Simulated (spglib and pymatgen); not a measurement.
A powder of DySnAu is hexagonal.

Simulated powder pattern, Cu Kα, λ = 1.54184 Å (kinematic, ideal powder, no thermal factors, no anomalous dispersion; the 18 strongest lines at most, above 1 %, up to 2θ = 90°):

| 2θ (°) | I/Imax (%) |
|---|---|
| 23.89 | 9.7 |
| 25.09 | 30 |
| 32.71 | 100 |
| 38.62 | 94 |
| 42.75 | 33 |
| 45.93 | 11 |
| 46.61 | 6.0 |
| 51.49 | 28 |
| 54.24 | 8.7 |
| 58.96 | 13 |
| 63.99 | 7.7 |
| 66.18 | 26 |
| 66.95 | 12 |
| 69.89 | 17 |
| 72.73 | 14 |
| 80.05 | 7.5 |
| 82.82 | 11 |
| 89.42 | 7.3 |

### Question
Index the lines and give the lattice centring and cell parameters.

### Answer
Centring P, a = 4.6622 Å, b = 4.6622 Å, c = 7.4492 Å, α = 90.00°, β = 90.00°, γ = 120.00°. Lines: 23.89° (0002), 25.09° (1 0 -1 1), 32.71° (1 0 -1 2), 38.62° (1 1 -2 0), 42.75° (1 0 -1 3), 45.93° (1 1 -2 2), 46.61° (2 0 -2 1), 51.49° (2 0 -2 2), 54.24° (1 0 -1 4), 58.96° (2 0 -2 3), 63.99° (1 1 -2 4), 66.18° (2 1 -3 2), 66.95° (1 0 -1 5), 69.89° (3 0 -3 0), 72.73° (2 1 -3 3), 80.05° (2 0 -2 5), 82.82° (2 2 -4 0), 89.42° (1 1 -2 6). The structure behind the pattern has space group P6₃mc (No. 186); the lines alone need not fix it.

Structure: Materials Project mp-31414, relaxed with DFT. (spglib and pymatgen; tolerance 0.01 Å.)
